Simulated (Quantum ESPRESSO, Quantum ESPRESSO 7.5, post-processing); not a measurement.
**Al2Se2, 1 layer: a series in the field along the normal**

Aim: how the results for Al2Se2, 1 layer change with the field along the normal.

Method: plane-wave DFT, PBE, GBRV ultrasoft pseudopotentials (geometry by pw.x at PBE-D3(BJ), GBRV ultrasoft), in Quantum ESPRESSO 7.5.

Report form: the programs' logs are mostly left out.

## (1) Starting point

The cell holds 4 atoms: 2 Se and 2 Al. Cell: a = 3.806 Å, b = 3.806 Å, c = 21.540 Å, α = 90.0°, β = 90.0°, γ = 120.0°. It derives from Al2Se2. Vacuum lies along c.

Set-up: Cell and atoms are relaxed without a field with a D3(BJ) correction and then held. Sawtooth field with dipole correction, 17 Å of vacuum in the starting cell, Fermi-Dirac smearing of 0.002 Ry; bands along a path at each field.

Members -0.05, 0.1, -0.1, 0.2, -0.2, 0.3 and -0.3 took the same steps and show in the table alone.

## (2) Relaxing cell and ions of the reference

What the set-up leaves free in this member is relaxed.

Input file ref.relax.in:

```
&control
  prefix = 'ref.relax'
  outdir = './out'
  pseudo_dir = './pseudo'
  nstep = 80
  forc_conv_thr = 0.0004
  calculation = 'vc-relax'
  etot_conv_thr = 1e-06
/
&system
  ibrav = 0
  nat = 4
  ntyp = 2
  ecutwfc = 50
  ecutrho = 250
  vdw_corr = 'grimme-d3'
  dftd3_version = 4
  occupations = 'smearing'
  smearing = 'fd'
  degauss = 0.004
/
&electrons
  conv_thr = 1e-09
  mixing_beta = 0.4
  electron_maxstep = 120
  mixing_mode = 'plain'
/
&ions
/
&cell
  cell_dofree = '2Dxy'
  press_conv_thr = 0.3
/
ATOMIC_SPECIES
  Se  78.9710  se_pbe_v1.uspp.F.UPF
  Al  26.9815  al_pbe_v1.uspp.F.UPF
CELL_PARAMETERS angstrom
  3.80640000000000 0.00000000000000 0.00000000000000
  -1.90320000000000 3.29643909696509 0.00000000000000
  0.00000000000000 0.00000000000000 21.54041475188228
ATOMIC_POSITIONS crystal
  Se  0.333333333300 0.666666666700 0.394607072236
  Al  0.000000000000 0.000000000000 0.443826522658
  Al  0.000000000000 0.000000000000 0.556173477342
  Se  0.333333333300 0.666666666700 0.605392927764
K_POINTS automatic
  12 12 1 0 0 0
```

The run is started by

```sh
> OMP_NUM_THREADS=1 mpirun -n 4 pw.x -nk 4 -in ref.relax.in > ref.relax.out
```

Elapsed: 4 min, on 4 MPI ranks of Arm Neoverse V2, shared host; peak memory 0.94 GiB.

The steps of the relaxation:

| step | energy less that of the first step (eV) | largest force (eV/Å) | volume (Å³) |
| --- | --- | --- | --- |
| 1 | 0.0000 | 0.6191 | 270.28 |
| 2 | -0.0237 | 0.5954 | 270.29 |
| 3 | -0.0442 | 0.5507 | 270.27 |
| 4 | -0.0693 | 0.4709 | 270.15 |
| 5 | -0.0979 | 0.3425 | 269.81 |
| 6 | -0.1235 | 0.1455 | 268.95 |
| 7 | -0.1321 | 0.0451 | 267.69 |
| 8 | -0.1345 | 0.0524 | 266.80 |
| 9 | -0.1376 | 0.0584 | 265.60 |
| 10 | -0.1416 | 0.0609 | 263.79 |
| 11 | -0.1451 | 0.0509 | 261.09 |
| 12 | -0.1456 | 0.0309 | 260.22 |
| 13 | -0.1457 | 0.0157 | 260.25 |
| 14 | -0.1457 | 0.0036 | 260.36 |
| 15 | -0.1457 | 0.0012 | 260.38 |
| 16 | -0.1456 | 0.0011 | 260.38 |

| cell as run | before | after | change |
| --- | --- | --- | --- |
| a (Å) | 3.806 | 3.736 | -1.8 % |
| b (Å) | 3.806 | 3.736 | -1.8 % |

The atoms that moved most (Å, along periodic axes as changes of fractional coordinates times the final cell, across vacuum about the mean position):

| atom | dx | dy | dz | length |
| --- | --- | --- | --- | --- |
| Se4 | 0.000 | 0.000 | 0.184 | 0.184 |
| Se1 | 0.000 | 0.000 | -0.184 | 0.184 |
| Al2 | 0.000 | 0.000 | -0.070 | 0.070 |
| Al3 | 0.000 | 0.000 | 0.070 | 0.070 |

 The last row is no step: it is a fresh SCF in the final cell with a new plane-wave basis, +0 meV from the row before.

Numbers from this step:

```
free energy  : -1372.7221 eV
Fermi energy : -1.049 eV
```

## (3) Ground state, 0 V/Å

The self-consistent run of this member.

Level of this step: plane-wave DFT, PBE, GBRV ultrasoft pseudopotentials (Quantum ESPRESSO 7.5).

Input file m0.scf.in:

```
&control
  prefix = 'm0.scf'
  outdir = './out'
  pseudo_dir = './pseudo'
  calculation = 'scf'
  tprnfor = .true.
  tefield = .true.
  dipfield = .true.
/
&system
  ibrav = 0
  nat = 4
  ntyp = 2
  ecutwfc = 40
  ecutrho = 200
  occupations = 'smearing'
  smearing = 'fd'
  degauss = 0.002
  edir = 3
  emaxpos = 0.97
  eopreg = 0.04
  eamp = 0.0
  nbnd = 15
/
&electrons
  conv_thr = 1e-09
  mixing_beta = 0.4
  electron_maxstep = 120
  mixing_mode = 'plain'
/
ATOMIC_SPECIES
  Se  78.9710  se_pbe_v1.uspp.F.UPF
  Al  26.9815  al_pbe_v1.uspp.F.UPF
CELL_PARAMETERS angstrom
  3.73601343400000 0.00000000000000 0.00000000000000
  -1.86800671700000 3.23548254300000 0.00000000000000
  0.00000000000000 0.00000000000000 21.54041475200000
ATOMIC_POSITIONS crystal
  Se  0.333333333300 0.666666666700 0.386048623000
  Al  0.000000000000 0.000000000000 0.440555140100
  Al  0.000000000000 0.000000000000 0.559444859900
  Se  0.333333333300 0.666666666700 0.613951377000
K_POINTS automatic
  6 6 1 0 0 0
```

The run is started by

```sh
> OMP_NUM_THREADS=1 mpirun -n 4 pw.x -nk 2 -in m0.scf.in > m0.scf.out
```

Run time: 15 s. Hardware: 4 MPI ranks; peak memory 0.56 GiB.

This step gave:

| Property | Result |
| --- | --- |
| free energy | -1371.8554 eV |
| Fermi energy | -1.229 eV |
| dipole along the normal | 2.08e-5 e·Å |
| valence top, on the run's zero | -2.126 eV |
| conduction bottom, on the run's zero | -0.05889 eV |
| gap by band count | 2.068 eV |

## (4) Potential by pp.x, 0 V/Å

plot_num = 11 writes the bare and Hartree potential, from which vacuum levels or, in a crystal, the mean potential are read.

Input file m0.pot.in:

```
&inputpp
  prefix = 'm0.scf'
  outdir = './out'
  filplot = 'm0.pot.dat'
  plot_num = 11
/
```

The run is started by

```sh
> OMP_NUM_THREADS=1 mpirun -n 4 pp.x -in m0.pot.in > m0.pot.out
```

Run time: 0.94 s. Hardware: 4 MPI ranks; peak memory 0.1 GiB.

Numbers from this step:

| Property | Result |
| --- | --- |
| slope of the potential above | 3.84e-5 eV/Å |
| upper vacuum line continued to the top atoms, over the valence top | 5.876 eV |
| slope of the potential below | -2.91e-5 eV/Å |
| lower vacuum line continued to the bottom atoms, over the valence top | 5.876 eV |
| vacuum level at the upper face over the valence top of the mesh | 5.876 eV |
| vacuum level at the lower face over the valence top of the mesh | 5.876 eV |

Electrostatic potential energy of an electron, with the sawtooth; zero at the highest filled level of the SCF mesh. The potential energy, planar mean by z:

| z (Å) | potential energy, planar mean (eV) |
| --- | --- |
| 0.0 | 5.88 |
| 0.5 | 5.88 |
| 1.0 | 5.88 |
| 1.5 | 5.88 |
| 2.0 | 5.88 |
| 2.5 | 5.88 |
| 3.0 | 5.88 |
| 3.5 | 5.88 |
| 4.0 | 5.88 |
| 4.5 | 5.88 |
| 5.0 | 5.87 |
| 5.5 | 5.87 |
| 6.0 | 5.83 |
| 6.5 | 5.67 |
| 7.0 | 4.98 |
| 7.5 | 1.99 |
| 8.0 | -7.83 |
| 8.5 | -11.7 |
| 9.0 | -6.97 |
| 9.5 | -6.94 |
| 10.0 | -2.29 |
| 10.5 | 2.45 |
| 11.0 | 2.65 |
| 11.5 | -1.78 |
| 12.0 | -6.83 |
| 12.5 | -6.87 |
| 13.0 | -11.4 |
| 13.5 | -8.65 |
| 14.0 | 1.47 |
| 14.5 | 4.87 |
| 15.0 | 5.65 |
| 15.5 | 5.82 |
| 16.0 | 5.86 |
| 16.5 | 5.87 |
| 17.0 | 5.88 |
| 17.5 | 5.88 |
| 18.0 | 5.88 |
| 18.5 | 5.88 |
| 19.0 | 5.88 |
| 19.5 | 5.88 |
| 20.0 | 5.88 |
| 20.5 | 5.88 |
| 21.0 | 5.88 |

## (5) Bands along a path, 0 V/Å

Bands along a path place the edges.

m0.bands.in is the input of step 3 with these lines changed:

```diff
@@ -1,7 +1,6 @@
 &control
-  prefix = 'm0.scf'
+  prefix = 'm0.bands'
   outdir = './out'
   pseudo_dir = './pseudo'
-  calculation = 'scf'
-  tprnfor = .true.
+  calculation = 'bands'
   tefield = .true.
@@ -25,6 +24,6 @@
 &electrons
-  conv_thr = 1e-09
+  conv_thr = 1e-07
   mixing_beta = 0.4
   electron_maxstep = 120
-  mixing_mode = 'plain'
+  mixing_mode = 'local-TF'
 /
@@ -42,3 +41,7 @@
   Se  0.333333333300 0.666666666700 0.613951377000
-K_POINTS automatic
-  6 6 1 0 0 0
+K_POINTS crystal_b
+4
+  0.0000000000 0.0000000000 0.0000000000 10
+  0.5000000000 0.0000000000 0.0000000000 10
+  0.3333333333 0.3333333333 0.0000000000 10
+  0.0000000000 0.0000000000 0.0000000000 1
```

The run is started by

```sh
> cp -r out/m0.scf.save out/m0.bands.save
> cp out/m0.scf.xml out/m0.bands.xml
> OMP_NUM_THREADS=1 mpirun -n 4 pw.x -nk 4 -in m0.bands.in > m0.bands.out
```

Wall time 22 s (4 MPI ranks); peak memory 0.33 GiB; 86 s of CPU time.

This step gave:

* valence top, on the run's zero: -2.115 eV
* conduction bottom, on the run's zero: -0.05882 eV
* gap by band count: 2.057 eV

Band numbers count within the set of bands kept for display. Electronic bands along the path, in eV, zero at the highest filled level of the SCF mesh; v1 is the highest filled band, c1 the lowest empty one:

| point | v4 | v3 | v2 | v1 | c1 | c2 | c3 | c4 |
| --- | --- | --- | --- | --- | --- | --- | --- | --- |
| Γ | -0.68 | -0.61 | -0.61 | -0.15 | 2.98 | 3.66 | 5.14 | 5.14 |
| halfway | -2.24 | -1.35 | -1.24 | -0.03 | 2.97 | 3.90 | 5.12 | 5.29 |
| M | -1.85 | -1.73 | -1.67 | -0.98 | 2.07 | 3.17 | 3.97 | 4.29 |
| halfway | -2.74 | -2.29 | -1.54 | -0.92 | 2.39 | 3.93 | 4.47 | 4.93 |
| K | -3.61 | -2.08 | -1.43 | -0.96 | 2.10 | 4.28 | 4.30 | 5.33 |
| halfway | -2.11 | -2.00 | -1.82 | -0.06 | 3.38 | 4.49 | 4.70 | 5.52 |
| Γ | -0.68 | -0.61 | -0.61 | -0.15 | 2.98 | 3.66 | 5.14 | 5.14 |

Along this path the valence top lies between K and Γ and the conduction bottom at M.

## (6) Self-consistent run, 0.05 V/Å

m1.scf.in is the input of step 3 with these lines changed:

```diff
@@ -1,3 +1,3 @@
 &control
-  prefix = 'm0.scf'
+  prefix = 'm1.scf'
   outdir = './out'
@@ -21,3 +21,3 @@
   eopreg = 0.04
-  eamp = 0.0
+  eamp = 0.00097235
   nbnd = 15
@@ -29,2 +29,3 @@
   mixing_mode = 'plain'
+  startingpot = 'file'
 /
```

The run is started by

```sh
> cp -r out/m0.scf.save out/m1.scf.save
> OMP_NUM_THREADS=1 mpirun -n 4 pw.x -nk 2 -in m1.scf.in > m1.scf.out
```

It took 14 s on 4 MPI ranks; peak memory 0.36 GiB.

Numbers from this step:

* free energy: -1371.8560 eV
* Fermi energy: -1.226 eV
* dipole along the normal: 0.02257 e·Å
* valence top, on the run's zero: -2.119 eV
* conduction bottom, on the run's zero: -0.05169 eV
* gap by band count: 2.068 eV

## (7) SCF with pw.x, 0.4 V/Å

m9.scf.in is the input of step 6 with these lines changed:

```diff
@@ -1,3 +1,3 @@
 &control
-  prefix = 'm1.scf'
+  prefix = 'm9.scf'
   outdir = './out'
@@ -21,3 +21,3 @@
   eopreg = 0.04
-  eamp = 0.00097235
+  eamp = 0.00777876
   nbnd = 15
```

The run is started by

```sh
> cp -r out/m0.scf.save out/m9.scf.save
> OMP_NUM_THREADS=1 mpirun -n 4 pw.x -nk 2 -in m9.scf.in > m9.scf.out
```

Run time: 17 s. Hardware: 4 MPI ranks; peak memory 0.37 GiB.

Numbers from this step:

| Quantity | Value |
| --- | --- |
| free energy | -1371.8915 eV |
| Fermi energy | -0.6068 eV |
| dipole along the normal | 0.1805 e·Å |
| valence top, on the run's zero | -2.074 eV |
| conduction bottom, on the run's zero | -0.01151 eV |
| gap by band count | 2.063 eV |

## (8) SCF with pw.x, -0.4 V/Å

m10.scf.in is the input of step 7 with these lines changed:

```diff
@@ -1,3 +1,3 @@
 &control
-  prefix = 'm9.scf'
+  prefix = 'm10.scf'
   outdir = './out'
@@ -21,3 +21,3 @@
   eopreg = 0.04
-  eamp = 0.00777876
+  eamp = -0.00777876
   nbnd = 15
```

The run is started by

```sh
> cp -r out/m0.scf.save out/m10.scf.save
> OMP_NUM_THREADS=1 mpirun -n 4 pw.x -nk 2 -in m10.scf.in > m10.scf.out
```

Wall time 17 s (4 MPI ranks); peak memory 0.57 GiB; 67 s of CPU time.

This step gave:

* Fermi energy: -0.7237 eV
* dipole along the normal: -0.1805 e·Å
* valence top, on the run's zero: -2.193 eV
* conduction bottom, on the run's zero: -0.1298 eV

## (9) The series side by side

The series in one table, energies over the lowest:

| the field along the normal | dipole (e Å) | gap along the path (eV) | upper vacuum line at the top atoms, over the zero (eV) | lower vacuum line at the bottom atoms, over the zero (eV) | energy (eV) |
| --- | --- | --- | --- | --- | --- |
| -0.4 V/Å | -0.1805 | 2.051 | 6.256 | 5.519 | 0.0000 |
| -0.3 V/Å | -0.1353 | 2.053 | 6.158 | 5.606 | 0.0158 |
| -0.2 V/Å | -0.09019 | 2.055 | 6.063 | 5.695 | 0.0271 |
| -0.1 V/Å | -0.04509 | 2.056 | 5.969 | 5.785 | 0.0338 |
| -0.05 V/Å | -0.02257 | 2.057 | 5.922 | 5.83 | 0.0355 |
| 0 V/Å | 2.082e-05 | 2.057 | 5.876 | 5.876 | 0.0361 |
| 0.05 V/Å | 0.02257 | 2.057 | 5.83 | 5.922 | 0.0355 |
| 0.1 V/Å | 0.04509 | 2.056 | 5.785 | 5.969 | 0.0338 |
| 0.2 V/Å | 0.09019 | 2.055 | 5.695 | 6.063 | 0.0271 |
| 0.3 V/Å | 0.1353 | 2.053 | 5.606 | 6.158 | 0.0158 |
| 0.4 V/Å | 0.1805 | 2.051 | 5.518 | 6.256 | 0.0000 |

## (10) Worked from the printed numbers

4πα/A = 180.95 × 0.4510 e Å²/V / 12.088 Å² = 6.75 Å.

In linear response the energy changes by −(p₀ + p)E/2: at 0.2 V/Å, −(0.0000 + 0.0902) × 0.2/2 = -0.0090 eV; the runs give -0.0090 eV.

## (11) Summary of results

| Quantity | Value |
| --- | --- |
| 4πα/A from the weak fields | 6.75 Å |
| gap along the path, at -0.4 V/Å and at 0.4 V/Å | 2.05, 2.05 eV |
| upper vacuum line at the top atoms, over the zero, at -0.4 V/Å and at 0.4 V/Å | 6.26, 5.52 eV |
| lower vacuum line at the bottom atoms, over the zero, at -0.4 V/Å and at 0.4 V/Å | 5.52, 6.26 eV |

In words: The series holds 11 members; 4πα/A from the weak fields: 6.75 Å (PBE, GBRV ultrasoft). The strongest fields leave the weak-field line by 0.0 % of the induced dipole. From -0.4 V/Å to 0.4 V/Å the gap along the path stays within 0.006 eV. From -0.4 V/Å to 0.4 V/Å the upper vacuum line at the top atoms, over the zero falls from 6.26 to 5.52 eV. From -0.4 V/Å to 0.4 V/Å the lower vacuum line at the bottom atoms, over the zero rises from 5.52 to 6.26 eV. Ions are held; semilocal gaps are too small; in strong fields empty levels can belong to the vacuum.

[Logs are printed without paths, hosts, clocks, repeated set-up lines and the standing remarks that a program may print on its own settings, such as how far it seeks lower states.]

[Hosts, paths, dates, database ids (printed as entryN), source tags and the programs' standing remarks are cut or masked in the printed files.]

[Maps of the electrostatic potential energy from the unnamed code leave out the sawtooth potential of an applied field or a dipole correction, so their vacuum need not be flat; planar profiles and work functions include it.]
